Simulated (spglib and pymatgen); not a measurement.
# K₂PdCl₄ in P4/mmm

Space group P4/mmm (No. 123); a = 7.058 Å, b = 7.058 Å, c = 4.096 Å, α = 90.00°, β = 90.00°, γ = 90.00°

```json
[
 {"atom": "K", "site": "2e", "symmetry": "mmm.", "x": "0.0000", "y": "0.5000", "z": "0.5000"},
 {"atom": "Pd", "site": "1a", "symmetry": "4/mmm", "x": "0.0000", "y": "0.0000", "z": "0.0000"},
 {"atom": "Cl", "site": "4j", "symmetry": "m.2m", "x": "0.2322", "y": "0.2322", "z": "0.0000"}
]
```

All Cl atoms are moved by 0.15 Å along [100], the rest is kept.

**Question.** What space group results, and how do the sites split?

**Answer.** Orthorhombic, point group mm2 (order 4, from 16), Pearson symbol oP7. Geometry alone; nothing is said of energy. Sites in one of the equivalent settings:

Space group Pmm2 (No. 25); a = 4.096 Å, b = c = 7.058 Å, α = β = γ = 90.00°

| atom | site | symmetry | x | y | z |
|---|---|---|---|---|---|
| K | 1c | mm2 | 0.5000 | 0.0000 | 0.5000 |
| K | 1d | mm2 | 0.5000 | 0.5000 | 0.0000 |
| Pd | 1a | mm2 | 0.0000 | 0.0000 | 0.0000 |
| Cl | 2g | m.. | 0.0000 | 0.2322 | 0.7465 |
| Cl | 2g | m.. | 0.0000 | 0.2322 | 0.2110 |

Coordinates from mp-22956 of the Materials Project (computed, not measured). By spglib and pymatgen, symprec 0.01 Å.
